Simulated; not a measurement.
Unnamed-code run on Y₂AlFe₃ (R-3m, 6 atoms in the cell): self-consistent single point

Method: PBEsol, default PAW files made with PBE (plane waves; the unnamed code).

The input file:

Input for the unnamed code:
```yaml
# Y2AlFe3
crystal:
  lattice:
    - [2.645370, 1.527305, 4.366040]
    - [-2.645370, 1.527305, 4.366040]
    - [0.000000, -3.054610, 4.366040]
  atoms:
    - { symbol: Y, position: [0.622212, 0.622212, 0.622212], spin: 1.0 }
    - { symbol: Y, position: [0.377788, 0.377788, 0.377788], spin: 1.0 }
    - { symbol: Al, position: [0.000000, 0.000000, 0.000000] }
    - { symbol: Fe, position: [0.500000, 0.000000, 0.000000], spin: 4.0 }
    - { symbol: Fe, position: [0.000000, 0.500000, 0.000000], spin: 4.0 }
    - { symbol: Fe, position: [0.000000, 0.000000, 0.500000], spin: 4.0 }
kpoints:
  mp_grid:
    grid: [5, 5, 5]
hamiltonian:
  xc: pbesol
  pseudopotentials:
    kind: paw
magnetization:
  spin_polarized: true
scf:
  occupations:
    method: cold
    width: 0.272
output:
  forces: true
  eigenvalues: true
  stress: true
```

The program printed (abridged):

```
WARN basis.ecutwfc = 420 eV, the default
WARN dft: RAYON_NUM_THREADS=1 ignored (pool sized by the plan → 1); use --threads N
Pseudopotentials: kind: paw
Pseudopotential: Y, paw, valence charge 11
Pseudopotential: Al, paw, valence charge 3
Pseudopotential: Fe, paw, valence charge 16
Crystal: 6 atoms, lattice volume = 105.840 Å³
Basis set: ecut = 420 eV, 2085 PW (Γ), exchange–correlation on 72×72×72 points (8 copies of the dense FFT grid, shifted against one another)
Bands: 53, of which v1, the nominal top of the filled ones, is band 37 counted from 1 (36 counted from 0)
Symmetry: 12 space group operations
Space group: R-3m (ITA 166), of the structure as read, at distance tolerance 4.7e-5 Å
Magnetic group: BNS 166.97 (UNI 1327), of the structure as read, at distance tolerance 4.7e-5 Å
k-points: 19 of 125
PAW frozen core: Y, regenerated for the run's functional, and the local potential with it
PAW frozen core: Al, regenerated for the run's functional, and the local potential with it
PAW frozen core: Fe, regenerated for the run's functional, and the local potential with it
Initial density: superposition of atomic densities (chi_scale 0.1, normalization cell)
Starting moments: Σ|m| = 14 μB on 5 of 6 sites
Initial wavefunctions: pseudopotential atomic-orbital guess
Eigensolver: davidson
Functional: x = pbesol(κ = 0.804, μ = 0.12345679012345678), c = pbesol(β = 0.046)
SCF iter   1: F=—  HF=-21463.341178 eV  |F-HF|=—  |Δ(HF+E_count)|=         —  Δρ=1.30e-1 (↑1.30e-1 ↓7.92e-2)  dr2=3.06e0  dr2_m=1.03e1  M=6.416 μB ∫|m|=7.041 μB  β_m=0.30  ethr=3.10e-3  ⟨swp⟩=5.6  Hψ=6630  notcnv=0
Mixer restart at iter 1: flushing history
all-band conjugate gradients solve this SCF's bands
preconditioner: auto → Kerker (q_TF=auto, 2.565 Å⁻¹)
spin=Collinear: Kerker preconditioning applied to the charge; magnetization (m = ρ↑ − ρ↓) channel mixes plain (no charge-response kernel on spin).
SCF iter   2: F=—  HF=-21461.582040 eV  |F-HF|=—  |Δ(HF+E_count)|=    1.76e0  Δρ=7.43e-2 (↑7.43e-2 ↓7.03e-2)  dr2=1.24e0  dr2_m=4.96e0  M=6.179 μB ∫|m|=7.081 μB  β_m=0.57  ethr=3.10e-3  ⟨swp⟩=2.5  Hψ=3208  notcnv=0  defer=200
   [... lines left out ...]
SCF iter  17: F=—  HF=-21461.973700 eV  |F-HF|=—  |Δ(HF+E_count)|=   2.56e-7  S|Δr|=    0.00e0  Δρ=3.25e-5 (↑1.64e-5 ↓3.25e-5)  dr2=4.16e-7  dr2_m=5.01e-7  M=4.673 μB ∫|m|=7.041 μB  β_m=0.86  ethr=4.59e-9  ⟨swp⟩=2.0  Hψ=2357  notcnv=0  defer=210
SCF iter  18: F=—  HF=-21461.973700 eV  |F-HF|=—  |Δ(HF+E_count)|=   4.89e-7  S|Δr|=    0.00e0  Δρ=3.62e-5 (↑2.23e-5 ↓3.62e-5)  dr2=3.65e-6  dr2_m=6.96e-8  M=4.672 μB ∫|m|=7.040 μB  β_m=0.92  ethr=5.70e-10  ⟨swp⟩=2.0  Hψ=2829  notcnv=0  defer=210  recentre
SCF iter  19: F=—  HF=-21461.973700 eV  |F-HF|=—  |Δ(HF+E_count)|=   2.04e-7  S|Δr|=    0.00e0  Δρ=7.34e-6 (↑7.34e-6 ↓6.33e-6)  dr2=1.97e-7  dr2_m=1.91e-9  M=4.673 μB ∫|m|=7.040 μB  β_m=0.96  ethr=5.70e-10  ⟨swp⟩=2.2  Hψ=2603  notcnv=0  defer=210
SCF iter  20: F=-21461.973700 eV  HF=-21461.973700 eV  |F-HF|=1.60e-10  |Δ(HF+E_count)|=   7.02e-9  S|Δr|=    0.00e0  Δρ=9.88e-7 (↑5.73e-7 ↓9.88e-7)  dr2=8.00e-10  dr2_m=5.29e-10  M=4.672 μB ∫|m|=7.039 μB  ethr=1.37e-10  ⟨swp⟩=9.7  Hψ=6579  notcnv=0
SCF 1 converged in 20 iterations: F = -21461.973700 eV  dr2 = 8.00e-10
WARN: the starting moments were not kept: 2 of 5 ended reversed and 3 kept their direction, counting a site from 0.1 μB …
Stability not checked (fill_not_monotonic)
SCF converged after 20 iterations
Magnetization: 4.6725 μB (38.8362 up, 34.1638 down)
Absolute magnetization: 7.0394 μB (∫|ρ↑−ρ↓|, with the PAW one-centre terms)
Spin contamination: 0.6544 ħ² per cell (⟨S²⟩ above its minimum at these occupations)
Per-site moments (μB) at R_I (Å): [(-0.24365407272192532, 1.27544402555748), (-0.24365407272192616, 1.27544402555748), (-0.07931168990011926, 1.0990038175107195), (1.9412097401020334, 1.0912150958473847), (1.9412097401020338, 1.0912150958473847), [...]
Free energy (F): -21461.973700 eV
Harris-Foulkes:  -21461.973700 eV  (|F-HF|=1.60e-10)
Internal energy: -21462.014017 eV  (E = F + TS)
E sigma→0 (E₀):  -21461.987139 eV
Entropy (-TS):   0.040317 eV (6.719 meV/atom)
Fermi energy:    12.681191 eV
--- Per-component energies (eV) ---
  E_band       = -1028.163543
  E_kinetic    = 1685.042869
  E_local      = -9833.204479  (includes V_loc(G=0)·N_el)
  E_nonlocal   = 775.713482
  E_hartree    = 4116.235401
  E_xc         = -733.165613
  E_vxc        = -878.371316  (∫ρ·V_xc dr)
  E_paw        = -10008.603906  (= ΣΔE_a)
  E_vpaw       = -1009.815712  (= ΣTr[D̂ρ^β])
   [... lines left out ...]
--- Stress (GPa, compression-positive) ---
       -8.141901       0.000000       0.000000
        0.000000      -8.141901       0.000000
        0.000000       0.000000      -8.279177
  P = ⅓ Tr σ = -8.1877 GPa (-81.877 kbar)
  The stress holds the Pulay correction. Without it, at fixed plane waves, as pw.x and ABINIT print it: P = -8.2245 GPa
--- Band table (eV; the first three rows and the last of 38) ---
  k-point 0 ↑: bands = ["-74.6335", "-74.6136", "-74.6136", "-40.9245", "-40.8388", "-40.8388", "-40.8071", "-40.7979", "-40.7979", "-40.7306", "-40.7171", "-40.7171", "-29.0891", "-28.9449", "-9.3053", "-9.3053", "-9.2942", "-8.9688", "-8.9688", [...]
  k-point 1 ↑: bands = ["-74.6318", "-74.6153", "-74.6136", "-40.9134", "-40.8401", "-40.8337", "-40.8044", "-40.7979", "-40.7946", "-40.7370", "-40.7299", "-40.7192", "-29.0793", "-28.9546", "-9.3227", "-9.3127", "-9.3075", "-8.9648", "-8.9513", [...]
  k-point 2 ↑: bands = ["-74.6280", "-74.6191", "-74.6136", "-40.8913", "-40.8443", "-40.8259", "-40.8030", "-40.7878", "-40.7813", "-40.7598", "-40.7568", "-40.7206", "-29.0591", "-28.9747", "-9.3476", "-9.3323", "-9.3267", "-8.9526", "-8.9262", [...]
  k-point 18 ↓: bands = ["-72.4347", "-72.4168", "-72.4150", "-38.7688", "-38.6989", "-38.6925", "-38.6571", "-38.6523", "-38.6509", "-38.5918", "-38.5619", "-38.5502", "-29.1710", "-29.1258", "-9.5701", "-9.5270", "-9.4102", "-9.1615", "-9.0549", [...]
```

The run converged in 20 iterations.

The starting cell comes from a database of computed structures (which also holds hypothetical and non-ambient phases and stackings), without a prior relaxation at this level. The magnetic order is the one reached from the typed start; others were not searched systematically. The program warned that a starting moment was not kept. With a pressure of about -8 GPa the cell is away from its equilibrium volume at this level. The unnamed code's pressure includes its estimate of the finite-basis (Pulay) stress.
